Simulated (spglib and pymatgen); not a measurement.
Space group I4₁/a, origin choice 1 (No. 88); a = b = 5.8435 Å, c = 8.0218 Å, α = β = γ = 90.00°

| atom | site | symmetry | x | y | z |
|---|---|---|---|---|---|
| Zn | 4a | -4.. | 0.0000 | 0.0000 | 0.0000 |
| Ni | 8d | -1 | 0.2500 | 0.0000 | 0.3750 |
| O | 16f | 1 | 0.2735 | 0.0218 | 0.1397 |

All O atoms are moved by 0.15 Å along [110], the rest is kept.

Question: What space group results, and how do the sites split?

Answer: Monoclinic, point group m (order 2, from 8), Pearson symbol mS28. Sites in one of the equivalent settings:

Space group Cc (No. 9); a = 8.2640 Å, b = 8.0218 Å, c = 5.8435 Å, α = γ = 90.00°, β = 135.00°

```json
[
 {"atom": "Zn", "site": "4a", "symmetry": "1", "x": "0.1250", "y": "0.1250", "z": "0.5000"},
 {"atom": "Ni", "site": "4a", "symmetry": "1", "x": "0.3750", "y": "0.2500", "z": "0.2500"},
 {"atom": "Ni", "site": "4a", "symmetry": "1", "x": "0.1250", "y": "0.5000", "z": "0.2500"},
 {"atom": "O", "site": "4a", "symmetry": "1", "x": "0.3697", "y": "0.4853", "z": "0.2483"},
 {"atom": "O", "site": "4a", "symmetry": "1", "x": "0.1649", "y": "0.7353", "z": "0.2952"},
 {"atom": "O", "site": "4a", "symmetry": "1", "x": "0.4166", "y": "0.0147", "z": "0.2517"},
 {"atom": "O", "site": "4a", "symmetry": "1", "x": "0.1214", "y": "0.2647", "z": "0.2048"}
]
```

Structure: Materials Project mp-1047462, relaxed with DFT. By spglib and pymatgen, symprec 0.01 Å.
